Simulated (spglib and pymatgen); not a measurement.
Space group I2₁2₁2₁ (No. 24); a = 6.0621 Å, b = 6.0907 Å, c = 11.8125 Å, α = β = γ = 90.00°

```
atom  site  symmetry       x       y       z
----  ----  --------  ------  ------  ------
In      4c       ..2  0.0000  0.2500  0.1197
Ag      4c       ..2  0.0000  0.2500  0.6168
Se      4a       2..  0.2465  0.5000  0.2500
S       4b       .2.  0.2500  0.0128  0.0000
```

Question: List all atoms of the conventional cell.

Answer: 16 atoms, in fractional coordinates:

```json
[
 {"atom": "In", "x": "0.0000", "y": "0.2500", "z": "0.1197"},
 {"atom": "In", "x": "0.0000", "y": "0.7500", "z": "0.3803"},
 {"atom": "In", "x": "0.5000", "y": "0.2500", "z": "0.8803"},
 {"atom": "In", "x": "0.5000", "y": "0.7500", "z": "0.6197"},
 {"atom": "Ag", "x": "0.0000", "y": "0.2500", "z": "0.6168"},
 {"atom": "Ag", "x": "0.0000", "y": "0.7500", "z": "0.8832"},
 {"atom": "Ag", "x": "0.5000", "y": "0.2500", "z": "0.3832"},
 {"atom": "Ag", "x": "0.5000", "y": "0.7500", "z": "0.1168"},
 {"atom": "Se", "x": "0.2465", "y": "0.5000", "z": "0.2500"},
 {"atom": "Se", "x": "0.2535", "y": "0.5000", "z": "0.7500"},
 {"atom": "Se", "x": "0.7465", "y": "0.0000", "z": "0.7500"},
 {"atom": "Se", "x": "0.7535", "y": "0.0000", "z": "0.2500"},
 {"atom": "S", "x": "0.2500", "y": "0.0128", "z": "0.0000"},
 {"atom": "S", "x": "0.2500", "y": "0.9872", "z": "0.5000"},
 {"atom": "S", "x": "0.7500", "y": "0.4872", "z": "0.0000"},
 {"atom": "S", "x": "0.7500", "y": "0.5128", "z": "0.5000"}
]
```

The structure is the DFT-relaxed one (GGA, GGA+U or r2SCAN) of Materials Project entry mp-1223900. Analysis: spglib and pymatgen, 0.01 Å.
